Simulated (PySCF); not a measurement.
Gas-phase reaction: GeF₃ + FO → GeF₂ + F₂O

Energies from PySCF, thermal terms from the rigid-rotor harmonic-oscillator model, ideal gas at 1 bar. † marks an energy on the PBE0/def2-TZVP geometry and frequencies. CCSD(T) freezes the core. Open shells (unrestricted): GeF₃ (multiplicity 2), FO (multiplicity 2); the rest are closed-shell singlets. Spin-orbit splitting is ignored; it lowers the true energy and changes the entropy of FO. Ge: all electrons, no relativistic terms. GeF₃: computed as isolated molecules; such fragments, hydroxides, amides, oligomers or adducts are transient or little studied in the gas. CCSD(T) isn't extrapolated to the basis-set limit.

CCSD(T)/def2-TZVPP† gives ΔH°(298 K) = 148 kJ.

Q: What do PBE0/def2-QZVP†, BLYP/def2-TZVP†, r2SCAN/def2-TZVP† give?

A: PBE0/def2-QZVP†: 146 kJ; BLYP/def2-TZVP†: 96 kJ; r2SCAN/def2-TZVP†: 150 kJ. For scale, ΔH°(298 K) is 148 kJ at this level, 128 kJ at ωB97M-V/def2-TZVP†, and runs from -132 to 311 kJ over the 20 levels computed.
